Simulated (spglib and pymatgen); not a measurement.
**RbCaI$_{3}$ in Pnma**

Space group Pnma (No. 62); a = 10.469 Å, b = 4.694 Å, c = 17.374 Å, α = 90.00°, β = 90.00°, γ = 90.00°

```tsv
atom	site	symmetry	x	y	z
Rb	4c	.m.	0.4265	0.2500	0.1754
Ca	4c	.m.	0.1653	0.2500	0.9429
I	4c	.m.	0.1657	0.2500	0.5076
I	4c	.m.	0.0249	0.2500	0.1053
I	4c	.m.	0.2057	0.7500	0.2851
```

Question: Do the factor-group analysis of the Γ-point phonons.

Answer: Point group mmm, 20 atoms in the primitive cell, 60 modes. Γ = 10Ag + 5B1g + 10B2g + 5B3g + 5Au + 10B1u + 5B2u + 10B3u. Acoustic: B1u + B2u + B3u. IR active: 9B1u + 4B2u + 9B3u. Raman active: 10Ag + 5B1g + 10B2g + 5B3g. Silent: 5Au. (Labels as in phonopy's character tables, standard setting.)

Question: Which tensor components does the point group allow?

Answer: 
```
Item                                                                                    Value
------------------------  -------------------------------------------------------------------
Point group                                                                               mmm
Centre of inversion                                                                       yes
Chiral (Sohncke) group                                                                     no
Spontaneous polarisation                                                            forbidden
Dielectric tensor                                       3 independent; non-zero ε11, ε22, ε33
Piezoelectric tensor                                                                 all zero
Elastic tensor            9 independent; non-zero C11, C12, C13, C22, C23, C33, C44, C55, C66
```

(Cartesian frame: a along x, b in the xy plane; Voigt indices.)

Coordinates from mp-998592 of the Materials Project (computed, not measured). By spglib and pymatgen, symprec 0.01 Å.
